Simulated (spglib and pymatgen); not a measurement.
Film: NiPt, P4/mmm (No. 123), a = b = 2.7099 Å, c = 3.5783 Å, α = β = γ = 90.00°.

Substrate: Al2O3, R-3c, hexagonal axes (No. 167), a = b = 4.8050 Å, c = 13.1162 Å, α = β = 90.00°, γ = 120.00°; face (110).

Problem. Find a small coincidence cell for low-index faces of NiPt on Al2O3 (110), and its misfit.

Solution. One answer among several that fit: lattice matching after Zur and McGill, cells up to 250 Å², about 3 % in length and 1 % in angle, strain as put on the film; geometry alone, chemistry at the interface ignored.

```
film face  film meshes  substrate meshes  area (Å²)  side 1 (Å)  side 2 (Å)  angle (°)  strain 1 (%)  strain 2 (%)
---------  -----------  ----------------  ---------  ----------  ----------  ---------  ------------  ------------
(001)               24                 5      181.9        8.32       22.04       82.8          +2.4          +0.9
(100)               15                 4      145.5        8.32       17.71       81.0          +2.4          -2.1
(110)               16                 6      218.3        7.06       31.07       84.2          -1.3          +0.6
(101)                9                 3      109.2        5.18       21.19       84.2          -1.2          +1.0
```

Al2O3: Coordinates from mp-1143 of the Materials Project (computed, not measured).

Coordinates from mp-945 of the Materials Project (computed, not measured). Analysis: spglib and pymatgen, 0.01 Å.
